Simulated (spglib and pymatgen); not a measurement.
Simulated powder pattern, Cu Kα, λ = 1.54184 Å (kinematic, ideal powder, no thermal factors, no anomalous dispersion; the 14 strongest lines at most, above 1 %, up to 2θ = 90°):

```
2θ (°)  I/Imax (%)
------  ----------
19.31           36
22.63          8.6
31.57          100
32.21           50
37.83           14
44.30           17
46.20           29
55.82           21
57.03           40
65.93           19
67.40          8.6
73.54          9.3
76.68          9.0
84.26          9.2
```

Task: Which structure gives this pattern?
A) Sr2CoOsO6, I4/m (No. 87), a = b = 5.5579 Å, c = 8.1792 Å, α = β = γ = 90.00°
B) Sr3Co2Cl2O5, I4/mmm (No. 139), a = b = 3.9612 Å, c = 24.1537 Å, α = β = γ = 90.00°
C) Sr2CrOsO6, R-3, hexagonal axes (No. 148), a = b = 5.6168 Å, c = 13.6122 Å, α = β = 90.00°, γ = 120.00°
D) NaSr2OsO6, Fm-3m (No. 225), a = b = c = 8.1858 Å, α = β = γ = 90.00°

Result: A, Sr2CoOsO6, I4/m (No. 87), a = b = 5.5579 Å, c = 8.1792 Å, α = β = γ = 90.00°

Other candidates: Sr3Co2Cl2O5, DFT-relaxed, Materials Project mp-23593; Sr2CrOsO6, DFT-relaxed, Materials Project mp-1078354; NaSr2OsO6, DFT-relaxed, Materials Project mp-1205676.

The structure is the DFT-relaxed one (GGA, GGA+U or r2SCAN) of Materials Project entry mp-1079403. Worked out with spglib and pymatgen to 0.01 Å.
